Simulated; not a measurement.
**k-point convergence of GW for Lu2CCl2 (layers cut from the bulk crystal)**

Wanted: mesh convergence of the gap correction in Lu2CCl2 (layers cut from the bulk crystal).

Method: G0W0 on PBEsol, plane waves, PAW.

This is a report of a sequence of runs, with most program output left out.

In doubt: one-shot GW on d or f shells is unsure, so the values of those runs are not to be relied on.

## 1. Starting point

The cell holds 5 atoms: 2 Cl, 2 Lu and 1 C. Its edges and angles: a = 3.531 Å, b = 3.531 Å, c = 35.200 Å, α = 90.0°, β = 90.0°, γ = 120.0°. It derives from Lu2CCl2. Vacuum lies along c.

Coordinates:

```cif
data_structure
_symmetry_space_group_name_H-M 'P 1'
_symmetry_Int_Tables_number 1
_cell_length_a 3.5308
_cell_length_b 3.5308
_cell_length_c 35.2000
_cell_angle_alpha 90.000
_cell_angle_beta 90.000
_cell_angle_gamma 120.000
_cell_volume 380.04
loop_
_atom_site_label
_atom_site_type_symbol
_atom_site_fract_x
_atom_site_fract_y
_atom_site_fract_z
_atom_site_occupancy
Cl1 Cl 0.27621 0.72379 0.41479 1
Lu2 Lu 0.94287 0.05713 0.46356 1
C3 C 0.60954 0.39046 0.50000 1
Lu4 Lu 0.27621 0.72379 0.53644 1
Cl5 Cl 0.94287 0.05713 0.58521 1
```

The structure was relaxed with PBEsol-D3(BJ). The runs that relaxed it are not among those shown. Spin-orbit coupling is left out unless a step names it. The default PAW set here is soft_2. Its files were made with PBE. The Coulomb interaction is cut off across the vacuum.

## 2. The 3×3×1 mesh

Now the one-shot GW correction: screening in the RPA, then the self-energy of the levels asked for.

Input file input.yaml:

```yaml
crystal:
  lattice:
    - [3.5308224587, 0.0, 0.0]
    - [-1.7654112294, 3.0577819455, 0.0]
    - [0.0, 0.0, 35.2]
  atoms:
    - { symbol: Cl, position: [0.2762067727, 0.7237932273, 0.4147911811] }
    - { symbol: Lu, position: [0.9428734393, 0.0571265607, 0.4635571155] }
    - { symbol: C, position: [0.609540106, 0.390459894, 0.5] }
    - { symbol: Lu, position: [0.2762067727, 0.7237932273, 0.5364428845] }
    - { symbol: Cl, position: [0.9428734393, 0.0571265607, 0.5852088189] }
  periodic: [true, true, false]
kpoints:
  mp_grid: { grid: [3, 3, 1] }
hamiltonian:
  xc: pbesol
scf:
  occupations: { method: fixed }
gw:
  n_empty_bands: 210
  ecut_chi: 39.0
  qp_bands: [v2, c2]
  qp_kpoints: band_edges
  screening: { model: contour_deformation }
```

Launch:

```bash
dft run input.yaml --threads 4 --pin off --max-ram 17510MiB --backend cpu --events-out ev --progress --plain --runs-dir out
```

The job ended after 16 s (4 threads of Arm Neoverse V2, shared host; peak memory 1.2 GiB).

Numbers from this step:

```
bands summed                                 : 244
plane waves in the screening matrix          : 197
q-points in the mesh                         : 9
G0W0 gap on the mesh                         : 1.643 eV
k of the valence top                         : 0, 0, 0
k of the conduction bottom                   : 0, 0.3333, 0
starting gap on the mesh                     : 1.136 eV
Z at the valence top                         : 0.6790
Z at the conduction bottom                   : 0.6980
least direct G0W0 gap on the computed points : 1.768 eV
```

The gap on the mesh goes from 1.14 eV to 1.64 eV, a correction of +0.51 eV. Between the two edge states, bare exchange in place of the xc potential would open the gap by 7.24 eV, and correlation takes back 6.73 eV.

## 3. The 6×6×1 mesh

Only the mesh changes. It samples the long-range screening, which converges on its own terms.

input.yaml, as its differences from that of step 2:

```diff
@@ -13,3 +13,3 @@
 kpoints:
-  mp_grid: { grid: [3, 3, 1] }
+  mp_grid: { grid: [6, 6, 1] }
 hamiltonian:
```

The job ended after 76 s (4 threads; peak memory 1.6 GiB; 4.9 min of CPU time).

Numbers from this step:

* bands summed: 244
* plane waves in the screening matrix: 197
* q-points in the mesh: 36
* G0W0 gap on the mesh: 1.481 eV
* k of the valence top: 0, 0, 0
* k of the conduction bottom: 0, -0.5, 0
* starting gap on the mesh: 0.7531 eV
* Z at the valence top: 0.6729
* Z at the conduction bottom: 0.6979
* least direct G0W0 gap on the computed points: 1.538 eV

Against the run with 3×3×1 mesh, 210 empty bands, screening to 39 eV, the gap moves by −0.16 eV, while the start moved by −0.38 eV. A band edge is found at another k point on this mesh.

## 4. The 9×9×1 mesh

input.yaml, as its differences from that of step 3:

```diff
@@ -13,3 +13,3 @@
 kpoints:
-  mp_grid: { grid: [6, 6, 1] }
+  mp_grid: { grid: [9, 9, 1] }
 hamiltonian:
```

Run time: 3.6 min. Hardware: 4 threads; peak memory 1.6 GiB; 14 min of CPU time.

This step gave:

```yaml
bands_summed: 244
plane_waves_in_the_screening_matrix: 197
g0w0_gap_on_the_mesh: 1.649 eV
k_of_the_valence_top: 0, 0, 0
k_of_the_conduction_bottom: 0, 0.4444, 0
starting_gap_on_the_mesh: 0.8127 eV
least_direct_g0w0_gap_on_the_computed_points: 1.699 eV
```

Against the run with 6×6×1 mesh, 210 empty bands, screening to 39 eV, the gap moves by +0.17 eV, while the start moved by +0.06 eV. A band edge is found at another k point on this mesh.

## 5. The meshes together

Times are wall times on 4 threads of Arm Neoverse V2, shared host, good to a factor of about two.

```csv
mesh,points,irreducible,start (eV),G0W0 (eV),shift (eV),mean of 1 + 4πα/V (set by the cell height),time
3×3×1,9,3,1.136,1.643,+0.507,4.82,16 s
6×6×1,36,7,0.753,1.481,+0.728,3.74,76 s
9×9×1,81,12,0.813,1.649,+0.836,3.09,3.6 min
```

## 6. Results

```
3×3×1    : 1.643 eV (shift +0.507)
6×6×1    : 1.481 eV (shift +0.728)
9×9×1    : 1.649 eV (shift +0.836)
settings : PBEsol start, 210 empty bands, 39 eV
```

In words: The shift is +0.51 eV on 3×3×1 and +0.84 eV on 9×9×1. On 9×9×1 the edges lie at Γ and (0.000, 0.444, 0.000), on 6×6×1 at Γ and (0.000, 0.500, 0.000), so these two shifts belong to different pairs of states. The mean of 1 + 4πα/V (set by the cell height) ranges from 3.09 to 4.82 and ends at 3.09; the coarsest mesh overstates it. The starting gap changes too, by 0.38 eV, since the meshes hold different points and converge the density differently. From 9 to 81 points the time grows 13-fold. Bands and cutoff are modest here, so the values stand off the basis limit. Mesh or cutoff lie under what a gap needs, so these runs test behaviour and cost; their gaps are not to be quoted. The mesh in the plane is coarse for a sheet; gap and any exciton binding can still move on denser ones. The many-body steps are scalar-relativistic: spin-orbit coupling is not in them.

[Paths, hosts, dates, memory and timing lines, banners, echoed tables and standing remarks are left out of the program output.]

[Logs are printed without paths, hosts, clocks, repeated set-up lines and the standing remarks that a program may print on its own settings, such as how far it seeks lower states.]

[Runs of the session that timed out or met a known fault of the program may be left out.]

[Cells called generated may have been cut or substituted from an entry of the Crystallography Open Database or the Materials Project.]

[Hosts, paths, dates, database ids (printed as entryN), source tags and the programs' standing remarks are cut or masked in the printed files.]
